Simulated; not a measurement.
## Habitual settings against a tight run: Ca4As2O (I4/mmm, 7 atoms in the cell)

Self-consistent single point.

```xyz
7
Lattice="-2.2251 2.2251 7.5407 2.2251 -2.2251 7.5407 2.2251 2.2251 -7.5407" Properties=species:S:1:pos:R:3 pbc="T T T"
Ca     0.0000     0.0000    10.1256
Ca     0.0000     0.0000     4.9557
Ca     2.2251     0.0000     0.0000
Ca     0.0000     2.2251     0.0000
As     0.0000     0.0000    13.0173
As     0.0000     0.0000     2.0640
O      0.0000     0.0000     7.5407
```

Method of the run: PBEsol, default PAW files made with PBE (plane waves).

Base settings: basis.ecutwfc = 420 eV; kpoints.mp_grid.grid = 8 8 8; hamiltonian.xc = pbesol; hamiltonian.pseudopotentials = {kind: paw} (the program's default PAW files); scf.occupations.method = gaussian; scf.occupations.width = 0.02 eV.

Tight run (finer mesh or higher cutoff; not a proven limit): basis.ecutwfc: 420 eV → 590 eV; kpoints.mp_grid.grid: 8 8 8 → 11 11 11; scf.convergence.dr2_threshold: default (1e-07 eV) → 1e-09 eV. It gave top of the valence band (on the code's own zero) 8.62 eV; gap on the k-point mesh 1.05 eV; pressure 2.27 GPa; largest force (vector length) 0.061 eV/Å.

Quick runs, as changes from the base:
- A: the base itself
- B: basis.ecutwfc: 420 eV → 210 eV; kpoints.mp_grid.grid: 8 8 8 → 4 4 4; kpoints.mp_grid.shift: default → 0.5 0.5 0.5
- C: basis.ecutwfc: 420 eV → 250 eV; kpoints.mp_grid.grid: 8 8 8 → 3 3 3; scf.occupations.method: gaussian → methfessel_paxton; scf.occupations.width: 0.02 eV → 0.136 eV
- D: basis.ecutwfc: 420 eV → 210 eV; kpoints.mp_grid.grid: 8 8 8 → 2 2 2; kpoints.mp_grid.shift: default → 0.5 0.5 0.5
- E: basis.ecutwfc: 420 eV → 295 eV; hamiltonian.xc: pbesol → lda [LDA (PW92)]
- F: basis.ecutwfc: 420 eV → 210 eV
- G: kpoints.mp_grid.grid: 8 8 8 → 2 2 2; hamiltonian.xc: pbesol → b3lyp [B3LYP]
- H: kpoints.mp_grid.grid: 8 8 8 → 3 3 3; hamiltonian.xc: pbesol → hse06 [HSE06]

Dashes: energy of E, G, H, another energy zero; count of G, H, another kind of functional, whose work the count does not hold.

Gaps are read on each run's own mesh, which may miss the band edges.

† marks runs with another functional, U, potentials or spin treatment: their distance from the tight run is not a convergence error alone.

The count of work is k-points × plane waves × bands × iterations; it is no time. 

Pressures in the table are the program's without its Pulay estimate, at a fixed set of plane waves; the tight run's value above holds the estimate.

The starting cell comes from a database of computed structures (which also holds hypothetical and non-ambient phases and stackings), without a prior relaxation at this level. Its lattice was rescaled by a random factor within 2.5 % of one.

```csv
run,energy less tight (meV/atom),pressure less tight (GPa),largest miss in a force vector (eV/Å),gap on the mesh less tight (eV),count of work / tight
A,1.2,-0.09,0.000,-0.006,0.22
B,2205.6,-75.11,0.162,0.198,0.017
C,576.5,-24.64,0.068,0.083,0.012
D,2252.9,-73.39,0.209,0.317,0.0046
E†,–,-9.00,0.082,-0.029,0.13
F,2188.9,-74.81,0.161,0.057,0.090
G†,–,4.17,0.092,1.325,–
H†,–,2.08,0.026,0.882,–
```

Among the runs at the tight run's level, the energy misses run from 1.2 to 2252.9 meV/atom.

Keys are those of the program.
